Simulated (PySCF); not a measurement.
C8H4F6, SMILES FC(F)(F)c1ccccc1C(F)(F)F, GFN2-xTB optimised geometry. Atoms within 1.6 Å of the plane z = 0.0 Å (x, y, z in Å): F1 (-2.78, -1.60, -0.37), C2 (-1.51, -1.83, 0.01), F3 (-1.05, -2.77, -0.82), F4 (-1.58, -2.37, 1.24), C5 (-0.70, -0.56, 0.00), C6 (-1.38, 0.65, 0.03), C7 (-0.69, 1.85, 0.03), C8 (0.69, 1.85, 0.02), C9 (1.38, 0.65, 0.00), C10 (0.70, -0.56, 0.00), C11 (1.51, -1.83, -0.03), F12 (2.78, -1.61, 0.34), F13 (1.05, -2.78, 0.78), F14 (1.58, -2.35, -1.27), H15 (-2.46, 0.65, 0.03), H16 (-1.24, 2.78, 0.05), H17 (1.24, 2.78, 0.02), H18 (2.46, 0.65, -0.01).

Computed with PBE0/def2-SVP (PySCF 2.14.0). Cells within 0.4 Å of a nucleus heavier than hydrogen are left out (blank, or x).

Map of the electrostatic potential (hartree/e), clipped to [-0.08, 0.12] on the plane z = 0.0 Å:

```
|22222223333333333333332222222|
|22222233333333333333333222222|
|22222333334443334443333322222|
|22222333445544444554433322222|
|22223334579965456997543332222|
|22223334699996669999643332222|
|22233334799999999999743333222|
|22233344699999999999644333222|
|222333446999x999x999644333222|
|22333455799xxx9xxx99755433322|
|22334579999999999999997543322|
|22334899999999999999999843322|
|2233599999xx99999xx9999953322|
|2223489999x9999999x9999843222|
|22223599999999999999999532222|
|122223469999xx9xx999964322221|
|111113589999xx9xx999986311111|
|11113999999999999999999931111|
|1111699999999999999999x961111|
|110159999xx9999999xx99x961011|
|1100299999x9999999x9999920011|
|11000269999999699999996200011|
|11000125999995359999952100011|
|11100113467741125986431100111|
|11111111122110001222111111111|
|11111111100000000000111111111|
|11111111000000000000011111111|
|11111110000000000000001111111|
|11111111000000000000011111111|
```
Scale: ten equal steps from -0.028 (start of '0') to 0.120 (end of '9'), in the order '0123456789'; x runs from -5.00 to 5.00, y from -5.00 (bottom) to 5.00 (top).
